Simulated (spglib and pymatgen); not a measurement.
# Li(Co₃P₂)₂ structure problem

```
CELL_PARAMETERS angstrom
      6.48015     0.00000     0.00000
     -3.24008     5.61197     0.00000
      0.00000     0.00000     3.31200
ATOMIC_POSITIONS crystal
  Li 0.00000 0.00000 0.00000
  Co 0.20049 0.79951 0.50000
  Co 0.59902 0.79951 0.50000
  Co 0.20049 0.40098 0.50000
  Co 0.53587 0.07173 0.00000
  Co 0.53586 0.46413 0.00000
  Co 0.92827 0.46414 0.00000
  P  0.81804 0.18196 0.50000
  P  0.36392 0.18196 0.50000
  P  0.81804 0.63608 0.50000
  P  0.33333 0.66667 0.00000
```

Q: Compute the reciprocal basis b1, b2, b3 (a_i·b_j = 2π δ_ij).

A: rows in 1/Å:
```
0.9696  0.5598  0.0000
0.0000  1.1196  0.0000
0.0000  0.0000  1.8971
```

Zone volume 2.059 Å⁻³.

Q: Reduce the Γ-centred 6×6×10 Monkhorst–Pack mesh by symmetry and time reversal: how many points are left?

A: 42 of 360.

Q: Give a standard band path and its points in this reciprocal basis.

A: One answer among several that fit: the path of Hinuma et al. (seekpath, lattice type hP2): Γ–M, M–K, K–Γ, Γ–A, A–L, L–H, H–A, L–M, H–K.

```json
[
 {"point": "Γ", "k1": "0.0000", "k2": "0.0000", "k3": "0.0000"},
 {"point": "M", "k1": "0.5000", "k2": "0.0000", "k3": "0.0000"},
 {"point": "K", "k1": "0.3333", "k2": "0.3333", "k3": "0.0000"},
 {"point": "A", "k1": "0.0000", "k2": "0.0000", "k3": "0.5000"},
 {"point": "L", "k1": "0.5000", "k2": "0.0000", "k3": "0.5000"},
 {"point": "H", "k1": "0.3333", "k2": "0.3333", "k3": "0.5000"}
]
```

The structure is the DFT-relaxed one (GGA, GGA+U or r2SCAN) of Materials Project entry mp-8864. Analysis: spglib and pymatgen, 0.01 Å.
